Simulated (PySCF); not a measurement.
Gas-phase reaction: 5 SnO2 + SnCl4 = 3 Sn2O2 + 4 ClO

Method: PySCF energies (xtb for GFN2) plus ideal-gas RRHO corrections (1 bar). † marks an energy on the PBE0/def2-TZVP geometry and frequencies; other levels use their own. Open shells (unrestricted): ClO (multiplicity 2); the rest are closed-shell singlets. GFN2 has no spin-polarisation term. Spin-orbit splitting is ignored; it lowers the true energy and changes the entropy of ClO. B3LYP is the form with VWN-RPA correlation. Sn: scalar-relativistic def2 core potential, no spin-orbit coupling. SnO2, Sn2O2: computed as isolated molecules; such fragments, hydroxides, amides, oligomers or adducts are transient or little studied in the gas.

```
level               ΔH°(298 K), kJ
------------------  --------------
B3LYP/def2-TZVP†              -127
BLYP/def2-TZVP†                 -5
GFN2-xTB                       232
M06-2X/def2-TZVP†             -130
PBE/def2-SVP                   -52
PBE/def2-TZVP†          (withheld)
PBE0/def2-QZVP†         (withheld)
r2SCAN/def2-TZVP†              -41
LDA/def2-TZVP†                  -2
ωB97M-V/def2-TZVP†      (withheld)
ωB97X-V/def2-TZVP†      (withheld)
```

Complete the blanks.


- PBE/def2-TZVP†, ΔH°(298 K), kJ: 22
- PBE0/def2-QZVP†, ΔH°(298 K), kJ: -127
- ωB97M-V/def2-TZVP†, ΔH°(298 K), kJ: -174
- ωB97X-V/def2-TZVP†, ΔH°(298 K), kJ: -146
